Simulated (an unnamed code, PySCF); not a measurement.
Gas-phase reaction (SMILES): CC(C)O → C[C](C)O + H atom; the C-H bond at the site shown breaks (other sites are not compared here).

Each molecule is optimised on its own at B3LYP-D3(BJ)/def2-TZVP (unnamed code), one conformer each, not searched for the lowest. Valence correlation only, unless marked. UHF or UKS for open shells. Spin-orbit coupling is left out. Non-relativistic. CBS(X,Y): correlation extrapolated as X^-3; Hartree-Fock from the larger set. The bracket is a focal-point correction in the basis named. Thermal terms are rigid-rotor harmonic-oscillator values from B3LYP-D3(BJ) frequencies (PySCF) at 298.15 K and 1 atm. 1 Eh = 627.5095 kcal/mol. Atoms have translation alone. Electronic entropy comes from spin alone.

```
species   E, RI-MP2/CBS(cc-pVTZ,cc-pVQZ)+[CCSD(T)-MP2]/cc-pVDZ (unnamed code) (Eh)  E, B3LYP-D3(BJ)/def2-TZVPD (unnamed code + dftd3) (Eh)  H - E (Eh)  G - E (Eh)
--------  ------------------------------------------------------------------  ------------------------------------------------  ----------  ----------
CC(C)O                                                            -194.14475                                        -194.45695     0.11401     0.08020
C[C](C)O                                                          -193.48145                                        -193.80000     0.10047     0.06554
H atom                                                              -0.49995                                          -0.50215     0.00236    -0.01065
```

### Question
Work out ΔE and ΔH, ΔG, ΔS and the equilibrium constant at 298.15 K at the first level, then ΔH at the second.

### Answer

1. ΔE = [(-193.48145) + (-0.49995)] - [(-194.14475)] = 0.16335 Eh = 102.5 kcal/mol at RI-MP2/CBS(cc-pVTZ,cc-pVQZ)+[CCSD(T)-MP2]/cc-pVDZ.
2. The terms H - E add up to -0.01118 Eh, so ΔH = (0.16335 + (-0.01118))×627.5095 = 95.5 kcal/mol.
3. The terms G - E add up to -0.02531 Eh, so ΔG = 86.6 kcal/mol, and ΔS = (-0.01118 - (-0.02531))×627509.5/298.15 = 29.7 cal/(mol K).
4. log10 K = -ΔG/(RT ln 10) = -63.5, with RT ln 10 = 1.3642 kcal/mol.
5. With ΔH and ΔS taken as constant, ΔG changes sign near ΔH/ΔS = 3220 K, a rough figure that leaves out heat capacities.
6. At B3LYP-D3(BJ)/def2-TZVPD the same steps give ΔE = 97.1 and ΔH = 90.1 kcal/mol, a shift of -5.4 from the first level.
7. These values are not checked against measurement here, since the tables used lack a sound gas-phase enthalpy of formation for at least one species.
